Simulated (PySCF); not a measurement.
Gas-phase reaction: 3 CO + 4 CH4 ⇌ C4H10 (n-butane) + 3 HCHO (formaldehyde)

Energies from PySCF (xtb for GFN2), thermal terms from the rigid-rotor harmonic-oscillator model, ideal gas at 1 bar. The comparison is the NASA 1993 polynomial table, which mixes measured and estimated data. † marks an energy on the PBE0/def2-TZVP geometry and frequencies; other levels use their own. All species are closed-shell singlets. B3LYP is the form with VWN-RPA correlation.

B3LYP/def2-TZVP† gives ΔH°(298 K) = 171.8 kJ.

Q: What does GFN2-xTB give, and where does the table lie?

A: GFN2-xTB: -313.8 kJ. Table: 178.5 kJ.
